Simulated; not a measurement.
# Transmission past a defect: armchair graphene nanoribbon (N = 4, H edges), N and N in place of neighbours C and C

Aim: how much does this defect scatter, and at which energies?

Method: DFT PBE, plane waves, PAW; relaxation of a wire's period, in the first sound run; inputs show where later runs differ.

### Step 1. The starting structure

The cell holds 12 atoms: 8 C and 4 H. Cell: a = 12.543 Å, b = 7.000 Å, c = 4.260 Å, α = 90.0°, β = 90.0°, γ = 90.0°. Vacuum lies along a and b. The structure's axis is c.

### Step 2. Relaxing the period

Band widths follow the bond lengths, so the wire is relaxed first. The atoms and the third cell vector are free; the box across stays fixed as vacuum. A Fermi-Dirac smearing is set since the result may be a metal. The pressure printed is a third of the stress's trace over the whole box, vacuum included; only the stress along the axis is relaxed.

File input.yaml:

```yaml
crystal:
  lattice:
    - [12.543, 0.0, 0.0]
    - [0.0, 7.0, 0.0]
    - [0.0, 0.0, 4.26]
  atoms:
    - { symbol: C, position: [0.352917738, 0.5, 0.0] }
    - { symbol: C, position: [0.549004172, 0.5, 0.0] }
    - { symbol: C, position: [0.352917738, 0.5, 0.333333333] }
    - { symbol: C, position: [0.549004172, 0.5, 0.333333333] }
    - { symbol: H, position: [0.720925025, 0.5, 0.374413146] }
    - { symbol: H, position: [0.279040102, 0.5, 0.458920188] }
    - { symbol: C, position: [0.450960955, 0.5, 0.5] }
    - { symbol: C, position: [0.647047389, 0.5, 0.5] }
    - { symbol: C, position: [0.450960955, 0.5, 0.833333333] }
    - { symbol: C, position: [0.647047389, 0.5, 0.833333333] }
    - { symbol: H, position: [0.279040102, 0.5, 0.874413146] }
    - { symbol: H, position: [0.720925025, 0.5, 0.958920188] }
kpoints:
  mp_grid: { grid: [1, 1, 19] }
scf:
  occupations: { method: fermi_dirac, width: 0.05 }
hamiltonian:
  xc: pbe
relax:
  cell: { fix: [a, b, alpha, beta, gamma] }
  max_steps: 60
```

On the command line:

```bash
$ dft run input.yaml --threads 8 --pin off --max-ram 16384MiB --backend cpu --events-out ev --progress --plain --runs-dir out
```

Numbers of over 12 decimals in the logs are rounded to 6 here.

The log of the run:

```text
Engine: dft, aarch64-unknown-linux-gnu
Pseudopotentials: kind: paw
Pseudopotential: C, paw, valence charge 4, recommended cutoff 420 eV (normal), C.paw
Pseudopotential: H, paw, valence charge 1, recommended cutoff 420 eV (normal), H.paw
Functional definition: PBE
  parameter kappa = 0.804
  parameter beta = 0.066725
  exchange = pbe_x(kappa = kappa, mu = beta*pi^2/3)
  correlation = pbe_c(beta = beta)
Crystal: 12 atoms, lattice volume = 374.032 Å³
Basis set: ecut = 420 eV, 7325 PW (Γ), exchange–correlation on 180×96×60 points (8 copies of the dense FFT grid, shifted against one another)
Bands: 30, of which v1, the nominal top of the filled ones, is band 18 counted from 1 (17 counted from 0)
Symmetry: 8 space group operations
Space group: Pmma (ITA 51), of the structure as read, at distance tolerance 7.2e-5 Å
k-points: 10 of 19
Non-local potential: C, projectors of the file, l = 0: 2, l = 1: 2, l = 2: 1
Non-local potential: H, projectors of the file, l = 0: 2, l = 1: 1
PAW form: soft (Blöchl's): semilocal exchange-correlation on the pseudo side does not see the compensation charge
PAW one-centre angular grid: C, 110 points (default); XC on 64 Gauss nodes
PAW one-centre angular grid: H, 110 points (default); XC on 64 Gauss nodes
Initial density: superposition of atomic densities (neutral atoms: chi_scale 0, normalization atom), corrected by the library's trained network
Initial wavefunctions: pseudopotential atomic-orbital guess
Functional: x = pbe(κ = 0.804, μ = 0.219515), c = pbe(β = 0.066725)
SCF iter   1: F=—  HF=-2070.581422 eV  |F-HF|=—  |Δ(HF+E_count)|=         —  Δρ=2.40e-3  dr2=5.58e-2  ethr=1.77e-3  ⟨swp⟩=6.5  Hψ=1610  notcnv=0  defer=21
preconditioner: auto → Resta (q_TF=auto, 1.847 Å⁻¹)  ε∞=1.7  [insulator: Δε(μ)=2.362 eV  Ē_g=13.655 eV  σ=0.050 eV  W_gap=1.00  n_scr=44 (ndim 8)  ℏωp=11.5 eV  f_vac=0.666  D(μ)=0.00/eV (n_scr^D=0)  ε∞_Penn≈1.7  vacuum switching on, ρ_ref=1.4e-2 e/Å³]
SCF iter   2: F=—  HF=-2070.568324 eV  |F-HF|=—  |Δ(HF+E_count)|=   1.31e-2  Δρ=1.51e-3  dr2=8.40e-3  ethr=1.55e-4  ⟨swp⟩=2.4  Hψ=549  notcnv=0  defer=49
SCF iter   3: F=—  HF=-2070.567872 eV  |F-HF|=—  |Δ(HF+E_count)|=   4.52e-4  Δρ=6.53e-4  dr2=1.66e-3  ethr=2.33e-5  ⟨swp⟩=2.0  Hψ=457  notcnv=0  defer=49
SCF iter   4: F=—  HF=-2070.568460 eV  |F-HF|=—  |Δ(HF+E_count)|=   5.88e-4  Δρ=1.35e-4  dr2=6.39e-5  ethr=4.61e-6  ⟨swp⟩=2.6  Hψ=480  notcnv=0  defer=49
SCF iter   5: F=—  HF=-2070.568611 eV  |F-HF|=—  |Δ(HF+E_count)|=   1.52e-4  Δρ=3.44e-5  dr2=2.64e-6  ethr=1.77e-7  ⟨swp⟩=2.1  Hψ=490  notcnv=0  defer=49
SCF iter   6: F=-2070.568613 eV  HF=-2070.568613 eV  |F-HF|=7.54e-8  |Δ(HF+E_count)|=   1.27e-6  Δρ=4.59e-6  dr2=3.58e-8  ethr=2.78e-10  ⟨swp⟩=3.1  Hψ=1144  notcnv=0
SCF 1 converged in 6 iterations: F = -2070.568613 eV  dr2 = 3.58e-8
  greatest PAW one-centre occupation: 0.674 electrons in one spin orbital (limit 2), on the C atom at site 8 (counted from 0), in its partial waves of l = 0
relax step   1: F+E_penalty+E_count = -2070.56861274 eV  Δ(F+E_penalty+E_count) = +0.000e0 eV  max|allowed force component| = 2.629e0 eV/Å  Δτ_max = 0.0000 Å  P = +0.257 GPa  Ω = 374.032 Å³  fix = [a, b, alpha, beta, gamma]  reactions: a +0.246, b +0.092 GPa  (6 SCF iters, dr2 threshold 1.00e-7 eV, accepted)
Crystal: 12 atoms, lattice volume = 379.062 Å³
Basis set: ecut = 420 eV, 7441 PW (Γ), exchange–correlation on 180×96×60 points (8 copies of the dense FFT grid, shifted against one another)
Initial density: handed on by an earlier stage of this run
Initial wavefunctions: those handed on with the density
iter 1 solved again at ethr=2.60e-4 eV; its pass at ethr=3.10e-3 eV (dr2=9.36e-2 eV) is discarded
SCF iter   1: F=—  HF=-2070.808547 eV  |F-HF|=—  |Δ(HF+E_count)|=         —  Δρ=6.19e-3  dr2=9.82e-2  ethr=2.60e-4  ⟨swp⟩=4.0  Hψ=1395  notcnv=0
preconditioner: auto → Resta (q_TF=auto, 1.843 Å⁻¹)  ε∞=1.7  [insulator: Δε(μ)=2.503 eV  Ē_g=13.471 eV  σ=0.050 eV  W_gap=1.00  n_scr=44 (ndim 8)  ℏωp=11.4 eV  f_vac=0.675  D(μ)=0.00/eV (n_scr^D=0)  ε∞_Penn≈1.7  vacuum switching on, ρ_ref=1.3e-2 e/Å³]
SCF iter   2: F=—  HF=-2070.785924 eV  |F-HF|=—  |Δ(HF+E_count)|=   2.26e-2  Δρ=2.61e-3  dr2=1.21e-2  ethr=2.60e-4  ⟨swp⟩=2.6  Hψ=558  notcnv=0
SCF iter   3: F=—  HF=-2070.785384 eV  |F-HF|=—  |Δ(HF+E_count)|=   5.41e-4  Δρ=1.03e-3  dr2=2.01e-3  ethr=3.36e-5  ⟨swp⟩=2.1  Hψ=439  notcnv=0
SCF iter   4: F=—  HF=-2070.785491 eV  |F-HF|=—  |Δ(HF+E_count)|=   1.07e-4  Δρ=2.41e-4  dr2=1.07e-4  ethr=5.60e-6  ⟨swp⟩=2.1  Hψ=410  notcnv=0
SCF iter   5: F=—  HF=-2070.785635 eV  |F-HF|=—  |Δ(HF+E_count)|=   1.44e-4  Δρ=3.38e-5  dr2=3.78e-6  ethr=2.98e-7  ⟨swp⟩=2.1  Hψ=448  notcnv=0
SCF iter   6: F=-2070.785637 eV  HF=-2070.785637 eV  |F-HF|=1.20e-7  |Δ(HF+E_count)|=   1.63e-6  Δρ=7.72e-6  dr2=1.61e-7  ethr=3.33e-9  ⟨swp⟩=5.0  Hψ=982  notcnv=0
SCF 2 converged in 6 iterations: F = -2070.785637 eV  dr2 = 1.61e-7
  greatest PAW one-centre occupation: 0.675 electrons in one spin orbital (limit 2), on the C atom at site 9 (counted from 0), in its partial waves of l = 0
relax step   2: F+E_penalty+E_count = -2070.78563669 eV  Δ(F+E_penalty+E_count) = -2.170e-1 eV  max|allowed force component| = 8.073e-1 eV/Å  Δτ_max = 0.0565 Å  P = +0.050 GPa  Ω = 379.062 Å³  energy of the carried Pulay correction = -4.040e-3 eV  fix = [a, b, alpha, beta, gamma]  reactions: a +0.319, b +0.079 GPa  (6 SCF iters, dr2 threshold 1.20e-6 eV, accepted)
Crystal: 12 atoms, lattice volume = 379.464 Å³
iter 1 solved again at ethr=2.39e-5 eV; its pass at ethr=3.10e-3 eV (dr2=8.60e-3 eV) is discarded
SCF iter   1: F=—  HF=-2070.803845 eV  |F-HF|=—  |Δ(HF+E_count)|=         —  Δρ=1.88e-3  dr2=9.64e-3  ethr=2.39e-5  ⟨swp⟩=2.3  Hψ=1287  notcnv=0
preconditioner: auto → Resta (q_TF=auto, 1.843 Å⁻¹)  ε∞=1.7  [insulator: Δε(μ)=2.478 eV  Ē_g=13.480 eV  σ=0.050 eV  W_gap=1.00  n_scr=44 (ndim 8)  ℏωp=11.4 eV  f_vac=0.672  D(μ)=0.00/eV (n_scr^D=0)  ε∞_Penn≈1.7  vacuum switching on, ρ_ref=1.3e-2 e/Å³]
SCF iter   2: F=—  HF=-2070.801030 eV  |F-HF|=—  |Δ(HF+E_count)|=   2.81e-3  Δρ=7.61e-4  dr2=1.08e-3  ethr=2.39e-5  ⟨swp⟩=2.0  Hψ=435  notcnv=0
SCF iter   3: F=—  HF=-2070.800996 eV  |F-HF|=—  |Δ(HF+E_count)|=   3.38e-5  Δρ=2.51e-4  dr2=1.72e-4  ethr=2.99e-6  ⟨swp⟩=2.2  Hψ=464  notcnv=0
SCF iter   4: F=—  HF=-2070.800978 eV  |F-HF|=—  |Δ(HF+E_count)|=   1.78e-5  Δρ=7.02e-5  dr2=9.77e-6  ethr=4.77e-7  ⟨swp⟩=2.3  Hψ=468  notcnv=0
SCF iter   5: F=-2070.800981 eV  HF=-2070.800981 eV  |F-HF|=1.11e-7  |Δ(HF+E_count)|=   2.09e-6  Δρ=1.33e-5  dr2=4.22e-7  ethr=3.33e-9  ⟨swp⟩=5.0  Hψ=995  notcnv=0
SCF 3 converged in 5 iterations: F = -2070.800981 eV  dr2 = 4.22e-7
  greatest PAW one-centre occupation: 0.677 electrons in one spin orbital (limit 2), on the C atom at site 7 (counted from 0), in its partial waves of l = 0
relax step   3: F+E_penalty+E_count = -2070.80098065 eV  Δ(F+E_penalty+E_count) = -1.534e-2 eV  max|allowed force component| = 6.887e-2 eV/Å  Δτ_max = 0.0135 Å  P = +0.068 GPa  Ω = 379.464 Å³  energy of the carried Pulay correction = -4.361e-3 eV  fix = [a, b, alpha, beta, gamma]  reactions: a -0.044, b +0.077 GPa  (5 SCF iters, dr2 threshold 1.20e-6 eV, accepted)
[...]
relax step   4: F+E_penalty+E_count = -2070.80118759 eV  Δ(F+E_penalty+E_count) = -2.069e-4 eV  max|allowed force component| = 1.481e-2 eV/Å  Δτ_max = 0.0023 Å  P = +0.020 GPa  Ω = 379.644 Å³  energy of the carried Pulay correction = -4.505e-3 eV  fix = [a, b, alpha, beta, gamma]  reactions: a -0.017, b +0.077 GPa  (4 SCF iters, dr2 threshold 2.96e-7 eV, accepted)
[...]
relax step   5: F+E_penalty+E_count = -2070.80121072 eV  Δ(F+E_penalty+E_count) = -2.314e-5 eV  max|allowed force component| = 7.753e-3 eV/Å  Δτ_max = 0.0007 Å  P = +0.022 GPa  Ω = 379.645 Å³  energy of the carried Pulay correction = -4.505e-3 eV  fix = [a, b, alpha, beta, gamma]  reactions: a -0.007, b +0.077 GPa  (4 SCF iters, dr2 threshold 1.37e-8 eV, accepted)
Initial wavefunctions: pseudopotential atomic-orbital guess (no wavefunctions were taken with the density)
iter 1 solved again at ethr=3.71e-7 eV; its pass at ethr=3.10e-3 eV (dr2=1.33e-4 eV) is discarded
SCF iter   1: F=—  HF=-2070.804497 eV  |F-HF|=—  |Δ(HF+E_count)|=         —  Δρ=7.74e-5  dr2=1.67e-6  ethr=3.71e-7  ⟨swp⟩=3.8  Hψ=2567  notcnv=0
preconditioner: auto → Resta (q_TF=auto, 1.842 Å⁻¹)  ε∞=1.7  [insulator: Δε(μ)=2.460 eV  Ē_g=13.480 eV  σ=0.050 eV  W_gap=1.00  n_scr=44 (ndim 8)  ℏωp=11.4 eV  f_vac=0.672  D(μ)=0.00/eV (n_scr^D=0)  ε∞_Penn≈1.7  vacuum switching on, ρ_ref=1.3e-2 e/Å³]
SCF iter   2: F=—  HF=-2070.805454 eV  |F-HF|=—  |Δ(HF+E_count)|=   9.57e-4  Δρ=3.90e-5  dr2=3.87e-7  ethr=4.64e-9  ⟨swp⟩=2.0  Hψ=548  notcnv=0
SCF iter   3: F=—  HF=-2070.805873 eV  |F-HF|=—  |Δ(HF+E_count)|=   4.18e-4  Δρ=4.03e-6  dr2=1.59e-8  ethr=1.08e-9  ⟨swp⟩=2.0  Hψ=565  notcnv=0
SCF iter   4: F=—  HF=-2070.805882 eV  |F-HF|=—  |Δ(HF+E_count)|=   8.96e-6  Δρ=5.48e-7  dr2=8.07e-10  ethr=4.41e-11  ⟨swp⟩=2.2  Hψ=472  notcnv=0
SCF iter   5: F=—  HF=-2070.805882 eV  |F-HF|=—  |Δ(HF+E_count)|=   2.28e-9  Δρ=2.55e-7  dr2=4.13e-10  ethr=1.00e-12  ⟨swp⟩=5.6  Hψ=1045  notcnv=0
SCF iter   6: F=-2070.805882 eV  HF=-2070.805882 eV  |F-HF|=3.78e-9  |Δ(HF+E_count)|=  9.48e-10  Δρ=5.75e-8  dr2=1.29e-11  ethr=1.00e-12  ⟨swp⟩=3.1  Hψ=1126  notcnv=0
SCF 6 converged in 6 iterations: F = -2070.805882 eV  dr2 = 1.29e-11
relax step   6: F+E_penalty+E_count = -2070.80588154 eV  Δ(F+E_penalty+E_count) = -4.671e-3 eV  max|allowed force component| = 7.176e-3 eV/Å  Δτ_max = 0.0000 Å  P = +0.036 GPa  Ω = 379.645 Å³  fix = [a, b, alpha, beta, gamma]  reactions: a -0.003, b +0.096 GPa  stress off target by 1.49e-2 GPa on what of the cell is left free  SCF on the basis re-selected at this cell (its energy is not comparable with the rows above)  (6 SCF iters)
basis re-selected at this cell: Δ(F+E_penalty+E_count) = -4.671e-3 eV, ΔP = +0.014 GPa vs the last step (what re-selecting the basis moved, of the pressure what is left beyond the Pulay correction that the steps carried, after the strain that the cell walked since its last selection, with what the two solves' SCF thresholds leave and, on support functions, any second-order correction that the steps lacked; it is no m [...]
SCF converged after 6 iterations
Free energy (F): -2070.805882 eV
Harris-Foulkes:  -2070.805882 eV  (|F-HF|=3.78e-9)
Internal energy: -2070.805882 eV  (E = F + TS)
E sigma→0 (E₀):  -2070.805882 eV
Fermi energy:    -1.617628 eV
--- Per-component energies (eV) ---
  E_band       = -369.908383
  E_kinetic    = 778.857769
  E_local      = -5957.738321  (includes V_loc(G=0)·N_el)
  E_nonlocal   = 225.558440
  E_hartree    = 2580.079296
  E_xc         = -418.525071
  E_vxc        = -519.629209  (∫ρ·V_xc dr)
  E_paw        = -796.931120  (= ΣΔE_a)
  E_vpaw       = -57.110391  (= ΣTr[D̂ρ^β])
  E_aug_tail   = -0.005454  (compensation charges beyond the density's cutoff)
  E_ewald      = 1517.898579
  E_smearing   = -0.000000  (= −TS)
  E_closure    = -0.000000  (closes the sum)
  Σ components = -2070.805882   (vs F -2070.805882, Δ=0.00e0)
--- Forces (eV/Å), atoms counted from 1 ---
  atom   1  C     -0.00195251    -0.00000000     0.00717572
  atom   2  C     -0.00100745    -0.00000000    -0.00404945
  atom   3  C     -0.00195251    -0.00000000    -0.00717572
  atom   4  C     -0.00100745     0.00000000     0.00404945
  atom   5  H     -0.00128395     0.00000000    -0.00197856
  atom   6  H      0.00128395     0.00000000     0.00197856
  atom   7  C      0.00100745     0.00000000    -0.00404945
  atom   8  C      0.00195251    -0.00000000     0.00717572
  atom   9  C      0.00100745    -0.00000000     0.00404945
  atom  10  C      0.00195251    -0.00000000    -0.00717572
  atom  11  H      0.00128395     0.00000000    -0.00197856
  atom  12  H     -0.00128395     0.00000000     0.00197856
  max |Σ_I F_I| component: 1.30e-18 eV/Å
--- Stress (GPa, compression-positive) ---
       -0.003174       0.000000       0.000000
        0.000000       0.095843       0.000000
        0.000000       0.000000       0.014858
  P = ⅓ Tr σ = 0.0358 GPa (0.358 kbar)
--- Relaxed structure (5 steps of the walk, 5 accepted, 1 SCFs on fresh bases) ---
  F+E_penalty+E_count = -2070.80588154 eV   max|allowed force component| = 7.176e-3 eV/Å   (the final SCF, on the basis selected at the relaxed cell)
  cell:  # Å, volume = 379.6446 Å³
    - [12.543, 0.0, 0.0]
    - [0.0, 7.0, 0.0]
    - [0.0, 0.0, 4.323921]
  atoms:
    - { symbol: C, position: [0.354758, 0.5, 0.00825747] }
    - { symbol: C, position: [0.548979, 0.5, -0.000674904] }
    - { symbol: C, position: [0.354758, 0.5, 0.325076] }
    - { symbol: C, position: [0.548979, 0.5, 0.334008] }
    - { symbol: H, position: [0.721727, 0.5, 0.389701] }
    - { symbol: H, position: [0.278238, 0.5, 0.443633] }
    - { symbol: C, position: [0.450986, 0.5, 0.499325] }
    - { symbol: C, position: [0.645207, 0.5, 0.508257] }
    - { symbol: C, position: [0.450986, 0.5, 0.834008] }
    - { symbol: C, position: [0.645207, 0.5, 0.825076] }
    - { symbol: H, position: [0.278238, 0.5, 0.889701] }
    - { symbol: H, position: [0.721727, 0.5, 0.943633] }
```

It took 4.5 s on 8 threads of Arm Neoverse V2, shared host; peak memory 0.91 GiB.

Step by step:

| step | energy less that of the first step (eV) | largest force component (eV/Å) | pressure (GPa) | volume (Å³) |
| --- | --- | --- | --- | --- |
| 1 | 0.0000 | 2.6294 | 0.26 | 374.03 |
| 2 | -0.2170 | 0.8073 | 0.05 | 379.06 |
| 3 | -0.2324 | 0.0689 | 0.07 | 379.46 |
| 4 | -0.2326 | 0.0148 | 0.02 | 379.64 |
| 5 | -0.2326 | 0.0078 | 0.02 | 379.64 |
| 6* | -0.2373 | 0.0072 | 0.04 | 379.64 |

Relaxation steps marked * repeat the geometry before them on a plane-wave basis chosen anew for their cell, so energy and pressure can jump there.

Forces are held to the 8 operations that the run works with; a distortion that breaks them can't arise in this run.

| cell as run | before | after | change |
| --- | --- | --- | --- |
| c (Å) | 4.260 | 4.324 | +1.5 % |

The atoms that moved most (Å, along periodic axes as changes of fractional coordinates times the final cell, across vacuum about the mean position):

| atom | dx | dy | dz | length |
| --- | --- | --- | --- | --- |
| H12 | 0.010 | 0.000 | -0.066 | 0.067 |
| H6 | -0.010 | 0.000 | -0.066 | 0.067 |
| H5 | 0.010 | 0.000 | 0.066 | 0.067 |
| H11 | -0.010 | 0.000 | 0.066 | 0.067 |
| C1 | 0.023 | 0.000 | 0.036 | 0.043 |
| C8 | -0.023 | 0.000 | 0.036 | 0.043 |
| C3 | 0.023 | 0.000 | -0.036 | 0.043 |
| C10 | -0.023 | 0.000 | -0.036 | 0.043 |

Numbers from this step:

```
cell length along the wire : 4.324 Å
```

The cell's length comes to 4.324 Å with spin left out.

(Continued in part 2 of 5.)

[Logs are printed without paths, hosts, clocks, repeated set-up lines and the standing remarks that a program may print on its own settings, such as how far it seeks lower states.]

[Hosts, paths, dates, database ids (printed as entryN), source tags and the programs' standing remarks are cut or masked in the printed files.]
